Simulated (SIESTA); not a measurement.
Convergence study of the SCF threshold for CdS (R3m, 2 atoms in the cell)

```
CdS
1.0
    0.00000     2.89545     2.89545
    2.89545     0.00000     2.89545
    2.89545     2.89545     0.00000
Cd S
1 1
Cartesian
  0.02887   0.02887   0.02887
  1.44772   1.44772   1.44772
```

Method: SIESTA 5.4.2 with GGA PBE, numerical atomic orbitals TZP, PseudoDojo PBE standard norm-conserving potentials (rewritten from UPF to PSML).

Base settings: XC.functional = GGA; XC.authors = PBE; potentials = PseudoDojo PBE standard; PAO.BasisSize = TZP; PAO.EnergyShift = 0.01 Ry; MeshCutoff = 300 Ry; kgrid.MonkhorstPack = 7 7 7; OccupationFunction = FD; ElectronicTemperature = 20 meV; MaxSCFIterations = 150.

In this ladder: SCF.DM.Tolerance = default; SCF.DM.Converge = false; SCF.H.Converge = false; SCF.FreeE.Converge = true.

The mesh stays at the base's, so the ladder's end is converged at best in this setting alone.

Only quantities that move along the ladder and can be compared are tabulated.

The starting cell has typed, rounded lattice constants, without a prior relaxation at this level. Its lattice was rescaled by up to half a per cent. One atom was moved a little off its site on purpose. Values carry the incompleteness of an atom-centred basis.

| SCF.FreeE.Tolerance | free energy less the last step's (meV/atom) | pressure (GPa) |
|---|---|---|
| 1.0E-01 eV | 4.14 | 1.38 |
| 1.0E-02 eV | 4.14 | 1.38 |
| 1.0E-03 eV | 0.01 | 1.21 |
| 1.0E-04 eV | 0.01 | 1.21 |
| 1.0E-05 eV | 0.01 | 1.21 |
| 1.0E-06 eV | 0.00 | 1.20 |
| 1.0E-07 eV | 0.00 | 1.20 |
| 1.0E-08 eV | 0.00 | 1.20 |
| 1.0E-10 eV | 0.00 | 1.20 |
| 1.0E-12 eV | 0.00 | 1.20 |

Coarsest SCF.FreeE.Tolerance that holds the free energy within 2 meV/atom of the last step, with all finer ones: 1.0E-03 eV; the step before is off by 4.1 meV/atom.

Coarsest SCF.FreeE.Tolerance that holds the pressure within 0.05 GPa of the last step, with all finer ones: 1.0E-03 eV; the step before is off by 0.18 GPa.

Two neighbours can agree and both be off: 1.0E-01 eV and 1.0E-02 eV differ by 0.00 meV/atom in the free energy, yet lie about 4.1 meV/atom from the last step.
